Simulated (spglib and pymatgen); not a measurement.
Space group R-3m, hexagonal axes (No. 166); a = 7.3433 Å, b = 7.3433 Å, c = 10.7350 Å, α = 90.00°, β = 90.00°, γ = 120.00°

```csv
atom,site,symmetry,x,y,z
Ti,6c,3m,0.0000,0.0000,0.1636
Be,6c,3m,0.0000,0.0000,0.4009
Be,9e,.2/m,0.0000,0.5000,0.0000
Be,18g,.2,0.2956,0.2956,0.5000
Be,18h,.m,0.3284,0.1642,0.0112
```

### Question
Do the factor-group analysis of the Γ-point phonons.

### Answer
Point group -3m, 19 atoms in the primitive cell, 57 modes. Γ = 5A1g + 3A2g + 8Eg + 3A1u + 8A2u + 11Eu. Acoustic: A2u + Eu. IR active: 7A2u + 10Eu. Raman active: 5A1g + 8Eg. Silent: 3A2g + 3A1u. (Labels as in phonopy's character tables, standard setting.)

Coordinates from mp-12648 of the Materials Project (computed, not measured). Analysis: spglib and pymatgen, 0.01 Å.
